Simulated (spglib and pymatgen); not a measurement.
# CuGePSe in R3m

Space group R3m, hexagonal axes (No. 160); a = b = 3.9076 Å, c = 19.1045 Å, α = β = 90.00°, γ = 120.00°

```tsv
atom	site	symmetry	x	y	z
Cu	3a	3m	0.0000	0.0000	0.0018
Ge	3a	3m	0.0000	0.0000	0.5020
P	3a	3m	0.0000	0.0000	0.1188
Se	3a	3m	0.0000	0.0000	0.6273
```

Question: Describe the stacking of atomic layers parallel to (012) and the surface mesh of an ideal cut.

Answer: Surface mesh 3.908 Å × 6.756 Å, angle 90.0°, area 26.40 Å². The stacking repeats (up to a lateral shift) every 3.190 Å. Layers (atoms within 0.1 Å grouped), per mesh:

```csv
layer,height (Å),atoms,gap to next (Å)
1,0.00,Cu Ge,0.77
2,0.77,P Se,2.42
```

The structure is the DFT-relaxed one (GGA, GGA+U or r2SCAN) of Materials Project entry mp-1225673. Analysis: spglib and pymatgen, 0.01 Å.
